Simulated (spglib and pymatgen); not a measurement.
Space group C2/c (No. 15); a = 10.5175 Å, b = 9.8942 Å, c = 5.4718 Å, α = 90.00°, β = 102.33°, γ = 90.00°

```json
[
 {"atom": "V", "site": "8f", "symmetry": "1", "x": "0.1940", "y": "0.0852", "z": "0.2833"},
 {"atom": "Ag", "site": "4e", "symmetry": "2", "x": "0.0000", "y": "0.2324", "z": "0.7500"},
 {"atom": "Ag", "site": "4e", "symmetry": "2", "x": "0.0000", "y": "0.4118", "z": "0.2500"},
 {"atom": "O", "site": "8f", "symmetry": "1", "x": "0.1301", "y": "0.2281", "z": "0.1505"},
 {"atom": "O", "site": "8f", "symmetry": "1", "x": "0.1416", "y": "0.0536", "z": "0.5711"},
 {"atom": "O", "site": "8f", "symmetry": "1", "x": "0.3572", "y": "0.0909", "z": "0.3431"}
]
```

### Question
List all atoms of the conventional cell.

### Answer
40 atoms, in fractional coordinates:

| atom | x | y | z |
|---|---|---|---|
| V | 0.1940 | 0.0852 | 0.2833 |
| V | 0.1940 | 0.9148 | 0.7833 |
| V | 0.3060 | 0.4148 | 0.7167 |
| V | 0.3060 | 0.5852 | 0.2167 |
| V | 0.6940 | 0.4148 | 0.7833 |
| V | 0.6940 | 0.5852 | 0.2833 |
| V | 0.8060 | 0.0852 | 0.2167 |
| V | 0.8060 | 0.9148 | 0.7167 |
| Ag | 0.0000 | 0.2324 | 0.7500 |
| Ag | 0.0000 | 0.7676 | 0.2500 |
| Ag | 0.5000 | 0.2676 | 0.2500 |
| Ag | 0.5000 | 0.7324 | 0.7500 |
| Ag | 0.0000 | 0.4118 | 0.2500 |
| Ag | 0.0000 | 0.5882 | 0.7500 |
| Ag | 0.5000 | 0.0882 | 0.7500 |
| Ag | 0.5000 | 0.9118 | 0.2500 |
| O | 0.1301 | 0.2281 | 0.1505 |
| O | 0.1301 | 0.7719 | 0.6505 |
| O | 0.3699 | 0.2719 | 0.8495 |
| O | 0.3699 | 0.7281 | 0.3495 |
| O | 0.6301 | 0.2719 | 0.6505 |
| O | 0.6301 | 0.7281 | 0.1505 |
| O | 0.8699 | 0.2281 | 0.3495 |
| O | 0.8699 | 0.7719 | 0.8495 |
| O | 0.1416 | 0.0536 | 0.5711 |
| O | 0.1416 | 0.9464 | 0.0711 |
| O | 0.3584 | 0.4464 | 0.4289 |
| O | 0.3584 | 0.5536 | 0.9289 |
| O | 0.6416 | 0.4464 | 0.0711 |
| O | 0.6416 | 0.5536 | 0.5711 |
| O | 0.8584 | 0.0536 | 0.9289 |
| O | 0.8584 | 0.9464 | 0.4289 |
| O | 0.1428 | 0.4091 | 0.6569 |
| O | 0.1428 | 0.5909 | 0.1569 |
| O | 0.3572 | 0.0909 | 0.3431 |
| O | 0.3572 | 0.9091 | 0.8431 |
| O | 0.6428 | 0.0909 | 0.1569 |
| O | 0.6428 | 0.9091 | 0.6569 |
| O | 0.8572 | 0.4091 | 0.8431 |
| O | 0.8572 | 0.5909 | 0.3431 |

Coordinates from mp-624691 of the Materials Project (computed, not measured). (spglib and pymatgen; tolerance 0.01 Å.)
